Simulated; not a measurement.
# N on Al(111): change of the work function, part 2 of 4

How does N on the fcc site change the work function of Al(111) as the layer fills?

Plane-wave DFT, PBE, built-in PAW (set soft_1); PAW set soft_1.

So far, work function, upper face (eV): step 2 (the clean slab) 4.02.

### 3. Adsorbate added, k-mesh 4×4×1, coverage 0.111 ML

System of this step: Al36N (N/Al(111)). The cell holds 37 atoms: 36 Al and 1 N. Its edges and angles: a = 8.591 Å, b = 8.591 Å, c = 26.042 Å, α = 90.0°, β = 90.0°, γ = 60.0°. Vacuum lies along c.

The clean slab as it ended is repeated in the plane and the adsorbate is set on one face; the cell's size fixes the coverage, and the k-mesh shrinks with it to keep the sampling density about even. Adsorbate and upper layers relax, since the dipole depends on the height.

File input.yaml:

```yaml
crystal:
  lattice:
    - [8.5913473915, 0.0, 0.0]
    - [4.2956736957, 7.4403250937, 0.0]
    - [0.0, 0.0, 26.0415411386]
  atoms:
    - { symbol: Al, position: [0.0, 0.0, 0.3456016659] }
    - { symbol: Al, position: [0.1111111111, 0.1111111111, 0.4353916126] }
    - { symbol: Al, position: [0.2222222222, 0.2222222222, 0.5231439408] }
    - { symbol: Al, position: [0.0, 0.0, 0.6127354293] }
    - { symbol: Al, position: [0.0, 0.3333333333, 0.3456016659] }
    - { symbol: Al, position: [0.1111111111, 0.4444444444, 0.4353916126] }
    - { symbol: Al, position: [0.2222222222, 0.5555555556, 0.5231439408] }
    - { symbol: Al, position: [0.0, 0.3333333333, 0.6127354293] }
    - { symbol: Al, position: [0.0, 0.6666666667, 0.3456016659] }
    - { symbol: Al, position: [0.1111111111, 0.7777777778, 0.4353916126] }
    - { symbol: Al, position: [0.2222222222, 0.8888888889, 0.5231439408] }
    - { symbol: Al, position: [0.0, 0.6666666667, 0.6127354293] }
    - { symbol: Al, position: [0.3333333333, 0.0, 0.3456016659] }
    - { symbol: Al, position: [0.4444444444, 0.1111111111, 0.4353916126] }
    - { symbol: Al, position: [0.5555555556, 0.2222222222, 0.5231439408] }
    - { symbol: Al, position: [0.3333333333, 0.0, 0.6127354293] }
    - { symbol: Al, position: [0.3333333333, 0.3333333333, 0.3456016659] }
    - { symbol: Al, position: [0.4444444444, 0.4444444444, 0.4353916126] }
    - { symbol: Al, position: [0.5555555556, 0.5555555556, 0.5231439408] }
    - { symbol: Al, position: [0.3333333333, 0.3333333333, 0.6127354293] }
    - { symbol: Al, position: [0.3333333333, 0.6666666667, 0.3456016659] }
    - { symbol: Al, position: [0.4444444444, 0.7777777778, 0.4353916126] }
    - { symbol: Al, position: [0.5555555556, 0.8888888889, 0.5231439408] }
    - { symbol: Al, position: [0.3333333333, 0.6666666667, 0.6127354293] }
    - { symbol: Al, position: [0.6666666667, 0.0, 0.3456016659] }
    - { symbol: Al, position: [0.7777777778, 0.1111111111, 0.4353916126] }
    - { symbol: Al, position: [0.8888888889, 0.2222222222, 0.5231439408] }
    - { symbol: Al, position: [0.6666666667, 0.0, 0.6127354293] }
    - { symbol: Al, position: [0.6666666667, 0.3333333333, 0.3456016659] }
    - { symbol: Al, position: [0.7777777778, 0.4444444444, 0.4353916126] }
    - { symbol: Al, position: [0.8888888889, 0.5555555556, 0.5231439408] }
    - { symbol: Al, position: [0.6666666667, 0.3333333333, 0.6127354293] }
    - { symbol: Al, position: [0.6666666667, 0.6666666667, 0.3456016659] }
    - { symbol: Al, position: [0.7777777778, 0.7777777778, 0.4353916126] }
    - { symbol: Al, position: [0.8888888889, 0.8888888889, 0.5231439408] }
    - { symbol: Al, position: [0.6666666667, 0.6666666667, 0.6127354293] }
    - { symbol: "N", position: [0.1111111111, 0.1111111111, 0.6543983341] }
kpoints:
  mp_grid: { grid: [4, 4, 1] }
hamiltonian:
  xc: pbe
  pseudopotentials: { kind: paw, paw: { folder: soft_1 } }
scf:
  occupations: { method: fermi_dirac, width: 0.1 }
  convergence: { dr2_threshold: 1.0e-08 }
efield:
  axis: 3
  dipole_correction: true
  ramp_position: 0.97
  ramp_width: 0.06
relax:
  f_tol: 0.02
  max_steps: 60
  constraints:
    - { sites: [0, 1, 4, 5, 8, 9, 12, 13, 16, 17, 20, 21, 24, 25, 28, 29, 32, 33] }
output:
  write_potential: true
  write_density: true
  volumetric_format: npy
```

Command:

```bash
> dft run input.yaml --threads 2 --pin off --max-ram 4096MiB --backend cpu --events-out ev --progress --plain --runs-dir out
```

Numbers of over 12 decimals in the logs are rounded to 6 here.

The program printed:

```text
[...]
Crystal: 37 atoms, lattice volume = 1664.638 Å³
Basis set: ecut = 420 eV, 32481 PW (Γ), exchange–correlation on 120×120×360 points (8 copies of the dense FFT grid, shifted against one another)
Bands: 94, of which v1, the nominal top of the filled ones, is band 57 counted from 1 (56 counted from 0)
Symmetry: 6 space group operations
[...]
k-points: 4 of 16 (time reversal used)
[...]
SCF iter   1: F=—  HF=-19736.559678 eV  |F-HF|=—  |Δ(HF+E_count)|=         —  Δρ=2.78e-2  dr2=4.97e1  ethr=3.10e-3  p=-0.000 e·Å  D=-2.57e-9 V/Å  ΔV_dip=0.00 eV  dr2_dipole=2.05e0  V_vac-E_F(+/−)=6.58/6.58 eV  ⟨swp⟩=8.5  Hψ=2286  notcnv=0  defer=5
[...]
SCF iter  11: F=-19728.325256 eV  HF=-19728.325256 eV  |F-HF|=1.07e-8  |Δ(HF+E_count)|=   2.99e-8  Δρ=1.54e-7  dr2=1.15e-9  ethr=8.85e-12  p=-0.166 e·Å  D=-1.80e-2 V/Å  ΔV_dip=0.47 eV  dr2_dipole=8.90e-12  V_vac-E_F(+/−)=4.45/3.98 eV  ⟨swp⟩=9.8  Hψ=2354  notcnv=0
SCF 1 converged in 11 iterations: F = -19728.325256 eV  dr2 = 1.15e-9
[...]
relax step   1: F+E_penalty+E_count = -19728.32525616 eV  Δ(F+E_penalty+E_count) = +0.000e0 eV  max|allowed force component| = 2.474e0 eV/Å  Δτ_max = 0.0000 Å  (11 SCF iters, accepted)
[...]
SCF iter   8: F=-19728.614570 eV  HF=-19728.614570 eV  |F-HF|=1.32e-8  |Δ(HF+E_count)|=   3.12e-8  Δρ=1.69e-7  dr2=9.86e-10  ethr=8.85e-12  p=-0.134 e·Å  D=-1.46e-2 V/Å  ΔV_dip=0.38 eV  dr2_dipole=2.21e-11  V_vac-E_F(+/−)=4.35/3.97 eV  ⟨swp⟩=10.0  Hψ=2338  notcnv=0
SCF 2 converged in 8 iterations: F = -19728.614570 eV  dr2 = 9.86e-10
[...]
relax step   2: F+E_penalty+E_count = -19728.61456965 eV  Δ(F+E_penalty+E_count) = -2.893e-1 eV  max|allowed force component| = 1.633e0 eV/Å  Δτ_max = 0.1092 Å  (8 SCF iters, accepted)
SCF iter   1: F=—  HF=-19728.886514 eV  |F-HF|=—  |Δ(HF+E_count)|=         —  Δρ=4.28e-3  dr2=4.21e-1  ethr=7.30e-4  p=-0.134 e·Å  D=-1.46e-2 V/Å  ΔV_dip=0.38 eV  dr2_dipole=3.82e-3  V_vac-E_F(+/−)=4.35/3.97 eV  ⟨swp⟩=4.2  Hψ=1072  notcnv=0  defer=22
[...]
SCF iter   8: F=-19728.765028 eV  HF=-19728.765028 eV  |F-HF|=7.31e-9  |Δ(HF+E_count)|=   3.96e-8  Δρ=2.06e-7  dr2=1.25e-9  ethr=8.85e-12  p=-0.074 e·Å  D=-8.01e-3 V/Å  ΔV_dip=0.21 eV  dr2_dipole=2.20e-10  V_vac-E_F(+/−)=4.18/3.97 eV  ⟨swp⟩=10.5  Hψ=2417  notcnv=0
SCF 3 converged in 8 iterations: F = -19728.765028 eV  dr2 = 1.25e-9
[...]
relax step   3: F+E_penalty+E_count = -19728.76502815 eV  Δ(F+E_penalty+E_count) = -1.505e-1 eV  max|allowed force component| = 3.694e-1 eV/Å  Δτ_max = 0.1696 Å  (8 SCF iters, accepted)
[...]
relax step   4: F+E_penalty+E_count = -19728.77925918 eV  Δ(F+E_penalty+E_count) = -1.423e-2 eV  max|allowed force component| = 3.391e-2 eV/Å  Δτ_max = 0.0229 Å  (7 SCF iters, accepted)
SCF iter   1: F=—  HF=-19728.779983 eV  |F-HF|=—  |Δ(HF+E_count)|=         —  Δρ=1.65e-4  dr2=8.31e-4  ethr=2.21e-5  p=-0.076 e·Å  D=-8.23e-3 V/Å  ΔV_dip=0.21 eV  dr2_dipole=8.23e-7  V_vac-E_F(+/−)=4.19/3.97 eV  ⟨swp⟩=2.2  Hψ=734  notcnv=0  defer=19
[...]
SCF iter   6: F=-19728.779550 eV  HF=-19728.779550 eV  |F-HF|=1.26e-8  |Δ(HF+E_count)|=   7.55e-8  Δρ=1.69e-7  dr2=8.54e-10  ethr=8.85e-12  p=-0.073 e·Å  D=-7.91e-3 V/Å  ΔV_dip=0.21 eV  dr2_dipole=3.13e-12  V_vac-E_F(+/−)=4.18/3.97 eV  ⟨swp⟩=10.0  Hψ=2280  notcnv=0
SCF 5 converged in 6 iterations: F = -19728.779550 eV  dr2 = 8.54e-10
relax step   5: F+E_penalty+E_count = -19728.77954982 eV  Δ(F+E_penalty+E_count) = -2.906e-4 eV  max|allowed force component| = 8.002e-3 eV/Å  Δτ_max = 0.0109 Å  (6 SCF iters, accepted)
NSCF: frozen V_eff on 4 k-points
[...]
SCF converged after 6 iterations
Free energy (F): -19728.779550 eV
[...]
Internal energy: -19728.262062 eV  (E = F + TS)
E sigma→0 (E₀):  -19728.520806 eV
Entropy (-TS):   -0.517488 eV (-13.986 meV/atom)
Fermi energy:    0.303305 eV
Dipole field:    D = -0.007913 V/Å  (p = -0.072795 e·Å, saw-weighted, corrected)
Work function:   Φ+ = 4.1778 eV   Φ− = 3.9717 eV
[...]
--- Forces (eV/Å), atoms counted from 1 ---
  atom   1  Al     0.08569527     0.04947619     0.02235292
  atom   2  Al     0.00000000     0.00000000    -0.11816489
  atom   3  Al    -0.00137669    -0.00079483    -0.00092397
  atom   4  Al    -0.00123156    -0.00071104    -0.00202744
  atom   5  Al     0.00000000    -0.09895237     0.02235292
  atom   6  Al    -0.09512520    -0.04834154    -0.02427808
  atom   7  Al    -0.00014626     0.00008445     0.00008134
  atom   8  Al    -0.00000000     0.00142208    -0.00202744
  atom   9  Al     0.01164938    -0.00672577     0.06635894
  atom  10  Al    -0.00569760     0.10655161    -0.02427808
  atom  11  Al    -0.00000000     0.00158966    -0.00092397
  atom  12  Al    -0.00155295     0.00089659    -0.00007047
  atom  13  Al    -0.08569527     0.04947619     0.02235292
  atom  14  Al    -0.08942760    -0.05821007    -0.02427808
  atom  15  Al     0.00000000    -0.00016889     0.00008134
  atom  16  Al     0.00123156    -0.00071104    -0.00202744
  atom  17  Al    -0.03724451    -0.02150313    -0.00770888
  atom  18  Al     0.00000000     0.00000000    -0.04955490
  atom  19  Al     0.00014626     0.00008445     0.00008134
  atom  20  Al    -0.00182950    -0.00105626    -0.00080390
  atom  21  Al    -0.00000000     0.04300626    -0.00770888
  atom  22  Al     0.00569760     0.10655161    -0.02427808
  atom  23  Al     0.00024734    -0.00014280    -0.00009889
  atom  24  Al    -0.00000000     0.00211253    -0.00080390
  atom  25  Al    -0.00000000     0.01345155     0.06635894
  atom  26  Al     0.08942760    -0.05821007    -0.02427808
  atom  27  Al     0.00137669    -0.00079483    -0.00092397
  atom  28  Al     0.00000000    -0.00179319    -0.00007047
  atom  29  Al     0.03724451    -0.02150313    -0.00770888
  atom  30  Al     0.09512520    -0.04834154    -0.02427808
  atom  31  Al    -0.00000000     0.00028561    -0.00009889
  atom  32  Al     0.00182950    -0.00105626    -0.00080390
  atom  33  Al    -0.01164938    -0.00672577     0.06635894
  atom  34  Al     0.00000000     0.00000000     0.07389969
  atom  35  Al    -0.00024734    -0.00014280    -0.00009889
  atom  36  Al     0.00155295     0.00089659    -0.00007047
  atom  37  N      0.00000000     0.00000000     0.00800155
  max |Σ_I F_I| component: 8.06e-6 eV/Å
--- Band table (eV) ---
  k-point 0: bands = [... 53 lower, -0.2959, -0.1170, -0.0909, -0.0638, -0.0638, 0.0375, 0.0375, 0.2586, ... 33 higher]
  k-point 1: bands = [... 53 lower, -0.1207, 0.0573, 0.0626, 0.1590, 0.1639, 0.2385, 0.5501, 0.5968, ... 33 higher]
  k-point 2: bands = [... 53 lower, 0.0744, 0.4306, 0.4525, 0.4936, 0.5285, 0.7451, 0.8341, 0.9607, ... 33 higher]
  k-point 3: bands = [... 53 lower, 0.0787, 0.2650, 0.3774, 0.4529, 0.5340, 0.6945, 0.7953, 0.9273, ... 33 higher]
--- Relaxed structure (5 steps of the walk, 5 accepted, 0 SCFs on fresh bases) ---
  F+E_penalty+E_count = -19728.77954982 eV   max|allowed force component| = 8.002e-3 eV/Å
  atoms:
    - { symbol: Al, position: [1.1111113280699718e-11, 1.1111113280699722e-11, 0.345602] }
    - { symbol: Al, position: [0.111111, 0.111111, 0.435392] }
    - { symbol: Al, position: [0.221845, 0.221845, 0.523230] }
    - { symbol: Al, position: [-0.0035038, -0.0035038, 0.616754] }
    - { symbol: Al, position: [1.1111084274872951e-11, 0.333333, 0.345602] }
    - { symbol: Al, position: [0.111111, 0.444444, 0.435392] }
    - { symbol: Al, position: [0.219790, 0.556771, 0.521593] }
    - { symbol: Al, position: [-0.0035038, 0.340341, 0.616754] }
    - { symbol: Al, position: [-2.2222224060897133e-11, 0.666667, 0.345602] }
    - { symbol: Al, position: [0.111111, 0.777778, 0.435392] }
    - { symbol: Al, position: [0.221845, 0.889643, 0.523230] }
    - { symbol: Al, position: [0.000799078, 0.666267, 0.613627] }
    - { symbol: Al, position: [0.333333, 1.1111113280699723e-11, 0.345602] }
    - { symbol: Al, position: [0.444444, 0.111111, 0.435392] }
    - { symbol: Al, position: [0.556771, 0.219790, 0.521593] }
    - { symbol: Al, position: [0.340341, -0.0035038, 0.616754] }
    - { symbol: Al, position: [0.333333, 0.333333, 0.345602] }
    - { symbol: Al, position: [0.444444, 0.444444, 0.435392] }
    - { symbol: Al, position: [0.556771, 0.556771, 0.521593] }
    - { symbol: Al, position: [0.335697, 0.335697, 0.608843] }
    - { symbol: Al, position: [0.333333, 0.666667, 0.345602] }
    - { symbol: Al, position: [0.444444, 0.777778, 0.435392] }
    - { symbol: Al, position: [0.553531, 0.889901, 0.523912] }
    - { symbol: Al, position: [0.335697, 0.661939, 0.608843] }
    - { symbol: Al, position: [0.666667, -2.2222204306928902e-11, 0.345602] }
    - { symbol: Al, position: [0.777778, 0.111111, 0.435392] }
    - { symbol: Al, position: [0.889643, 0.221845, 0.523230] }
    - { symbol: Al, position: [0.666267, 0.000799078, 0.613627] }
    - { symbol: Al, position: [0.666667, 0.333333, 0.345602] }
    - { symbol: Al, position: [0.777778, 0.444444, 0.435392] }
    - { symbol: Al, position: [0.889901, 0.553531, 0.523912] }
    - { symbol: Al, position: [0.661939, 0.335697, 0.608843] }
    - { symbol: Al, position: [0.666667, 0.666667, 0.345602] }
    - { symbol: Al, position: [0.777778, 0.777778, 0.435392] }
    - { symbol: Al, position: [0.889901, 0.889901, 0.523912] }
    - { symbol: Al, position: [0.666267, 0.666267, 0.613627] }
    - { symbol: N, position: [0.111111, 0.111111, 0.644250] }
```

Run time: 2.8 min. Hardware: 2 threads of Arm Neoverse V1, shared host; peak memory 1.9 GiB; 5.4 min of CPU time.

This run has no spin polarisation although its electron count is odd.

Step by step:

```
step  energy less that of the first step (eV)  largest force component (eV/Å)
   1                                   0.0000                          2.4741
   2                                  -0.2893                          1.6329
   3                                  -0.4398                          0.3694
   4                                  -0.4540                          0.0339
   5                                  -0.4543                          0.0080
```

Forces are held to the 6 operations that the run works with; a distortion that breaks them can't arise in this run.

The atoms that moved most (Å):

```
atom      dx      dy      dz  length
 N37   0.000   0.000  -0.264   0.264
 Al8   0.000   0.052   0.105   0.117
 Al4  -0.045  -0.026   0.105   0.117
Al16   0.045  -0.026   0.105   0.117
Al20   0.030   0.018  -0.101   0.107
Al32  -0.030   0.018  -0.101   0.107
Al24   0.000  -0.035  -0.101   0.107
Al19   0.016   0.009  -0.040   0.044
```

The relaxed structure:

```xyz
37
Lattice="8.5913 0.0000 0.0000 4.2957 7.4403 0.0000 0.0000 0.0000 26.0415" Properties=species:S:1:pos:R:3
Al    0.0000    0.0000    9.0000
Al    1.4319    0.8267   11.3383
Al    2.8589    1.6506   13.6257
Al   -0.0452   -0.0261   16.0612
Al    1.4319    2.4801    9.0000
Al    2.8638    3.3068   11.3383
Al    4.2800    4.1426   13.5831
Al    1.4319    2.5322   16.0612
Al    2.8638    4.9602    9.0000
Al    4.2957    5.7869   11.3383
Al    5.7276    6.6192   13.6257
Al    2.8689    4.9572   15.9798
Al    2.8638    0.0000    9.0000
Al    4.2957    0.8267   11.3383
Al    5.7276    1.6353   13.5831
Al    2.9089   -0.0261   16.0612
Al    4.2957    2.4801    9.0000
Al    5.7276    3.3068   11.3383
Al    7.1751    4.1426   13.5831
Al    4.3261    2.4977   15.8552
Al    5.7276    4.9602    9.0000
Al    7.1595    5.7869   11.3383
Al    8.5783    6.6212   13.6435
Al    5.7276    4.9250   15.8552
Al    5.7276    0.0000    9.0000
Al    7.1595    0.8267   11.3383
Al    8.5962    1.6506   13.6257
Al    5.7276    0.0059   15.9798
Al    7.1595    2.4801    9.0000
Al    8.5913    3.3068   11.3383
Al   10.0232    4.1185   13.6435
Al    7.1290    2.4977   15.8552
Al    8.5913    4.9602    9.0000
Al   10.0232    5.7869   11.3383
Al   11.4682    6.6212   13.6435
Al    8.5862    4.9572   15.9798
N     1.4319    0.8267   16.7773
```

This step gave:

| Property | Result |
| --- | --- |
| energy at zero smearing | -19728.5208 eV |
| work function, upper face | 4.178 eV |
| work function, lower face | 3.972 eV |
| dipole along the normal | -0.07279 e·Å |
| step between the vacuum levels | 0.2061 eV |

Running mean over 2.338 Å of the planar mean; the ramp of the sawtooth is left out. Electron's electrostatic potential energy less the Fermi level against z:

```
z (Å)  electron's electrostatic potential energy less the Fermi level (eV)
    4                                                                 3.97
    5                                                                 3.96
    6                                                                 3.88
    7                                                                 2.88
    8                                                                -1.01
    9                                                                -3.90
   10                                                                -4.08
   11                                                                -4.11
   12                                                                -4.30
   13                                                                -4.30
   14                                                                -4.11
   15                                                                -4.05
   16                                                                -4.16
   17                                                                -1.17
   18                                                                 2.93
   19                                                                 4.09
   20                                                                 4.17
   21                                                                 4.18
   22                                                                 4.18
   23                                                                 4.18
```

The relaxation took 5 steps and lowered the energy by 0.45 eV; the largest force on the free atoms ends at 0.0080 eV/Å.

The covered face has 4.18 eV, +0.16 eV against the clean one; the bare back face has moved by -0.05 eV, a measure of how thin the slab is.

[end of part 2 of 4]

[Logs are printed without paths, hosts, clocks, repeated set-up lines and the standing remarks that a program may print on its own settings, such as how far it seeks lower states.]

[Hosts, paths, dates, database ids (printed as entryN), source tags and the programs' standing remarks are cut or masked in the printed files.]

[Maps of the electrostatic potential energy from the program leave out the sawtooth potential of an applied field or a dipole correction, so their vacuum need not be flat; planar profiles and work functions include it.]
